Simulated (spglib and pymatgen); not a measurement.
# Ba₂MnMoO₆ in Fm-3m

Space group Fm-3m (No. 225); a = 8.3175 Å, b = 8.3175 Å, c = 8.3175 Å, α = 90.00°, β = 90.00°, γ = 90.00°

```json
[
 {"atom": "Ba", "site": "8c", "symmetry": "-43m", "x": "0.2500", "y": "0.2500", "z": "0.2500"},
 {"atom": "Mn", "site": "4a", "symmetry": "m-3m", "x": "0.0000", "y": "0.0000", "z": "0.0000"},
 {"atom": "Mo", "site": "4b", "symmetry": "m-3m", "x": "0.5000", "y": "0.5000", "z": "0.5000"},
 {"atom": "O", "site": "24e", "symmetry": "4m.m", "x": "0.0000", "y": "0.0000", "z": "0.2646"}
]
```

Question: How many optical modes are there at Γ, of which symmetry, and which show in IR and Raman spectra?

Answer: Point group m-3m, 10 atoms in the primitive cell, 30 modes. Γ = A1g + Eg + T1g + 2T2g + 5T1u + T2u. Acoustic: T1u. IR active: 4T1u. Raman active: A1g + Eg + 2T2g. Silent: T1g + T2u. (Labels as in phonopy's character tables, standard setting.)

Structure: Materials Project mp-20399, relaxed with DFT. By spglib and pymatgen, symprec 0.01 Å.
